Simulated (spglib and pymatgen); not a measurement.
```cif
data_Ag3Al9Eu6
_chemical_formula_sum 'Eu6 Al9 Ag3'
_space_group_name_H-M_alt 'R-3m :H'
_space_group_IT_number 166
_space_group_name_Hall '-R 3 2"'
_cell_length_a 5.73561
_cell_length_b 5.73561
_cell_length_c 13.84772
_cell_angle_alpha 90.000
_cell_angle_beta 90.000
_cell_angle_gamma 120.000
loop_
_atom_site_label
_atom_site_type_symbol
_atom_site_symmetry_multiplicity
_atom_site_Wyckoff_symbol
_atom_site_fract_x
_atom_site_fract_y
_atom_site_fract_z
_atom_site_occupancy
Eu1 Eu 6 c 0.00000 0.00000 0.12355 1
Al1 Al 9 e 0.00000 0.50000 0.00000 1
Ag1 Ag 3 b 0.00000 0.00000 0.50000 1
```

Question: Decompose the zone-centre vibrations into irreducible representations and say which are IR or Raman active.

Answer: Point group -3m, 6 atoms in the primitive cell, 18 modes. Γ = A1g + Eg + A1u + 4A2u + 5Eu. Acoustic: A2u + Eu. IR active: 3A2u + 4Eu. Raman active: A1g + Eg. Silent: A1u. (Labels as in phonopy's character tables, standard setting.)

Coordinates from mp-1225429 of the Materials Project (computed, not measured). Worked out with spglib and pymatgen to 0.01 Å.
